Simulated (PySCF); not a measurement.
Gas-phase reaction: GaH3 + 3 HF → GaF3 + 3 H2

Energies from PySCF (xtb for GFN2), thermal terms from the rigid-rotor harmonic-oscillator model, ideal gas at 1 bar. † marks an energy on the PBE0/def2-TZVP geometry and frequencies; other levels use their own. CCSD(T) freezes the core. 6-31G* has spherical d functions here. All species are closed-shell singlets. Ga: all electrons, no relativistic terms. GaH3: computed as isolated molecules; such fragments, hydroxides, amides, oligomers or adducts are transient or little studied in the gas. CCSD(T) isn't extrapolated to the basis-set limit; its ΔH°(298 K) is -246.0 kJ in def2-SVP and -214.5 kJ in def2-TZVPP. The harmonic model lacks anharmonicity and excited electronic states, which grow with temperature; levels with a mode under 35 cm⁻¹ are left out.

ΔH° and ΔS° at 298 K: CCSD(T)/def2-SVP† -246 kJ, -55 J/K; GFN2-xTB -385 kJ, -40 J/K; HF/6-31G* -276 kJ, -59 J/K; HF/def2-TZVP† -219 kJ, -55 J/K.

Q: With the heat capacities included, give log10 K (1 bar) at 800, 1000, 1400, 2000, 2500 K from CCSD(T)/def2-SVP†, GFN2-xTB, HF/6-31G*, HF/def2-TZVP†.

A: 
| T (K) | CCSD(T)/def2-SVP† | GFN2-xTB | HF/6-31G* | HF/def2-TZVP† |
|---|---|---|---|---|
| 800 | 13.6 | 23.6 | 15.3 | 11.8 |
| 1000 | 10.5 | 18.7 | 11.9 | 9.1 |
| 1400 | 7.1 | 13.1 | 8.0 | 6.1 |
| 2000 | 4.5 | 9.0 | 5.1 | 3.8 |
| 2500 | 3.3 | 7.1 | 3.8 | 2.8 |
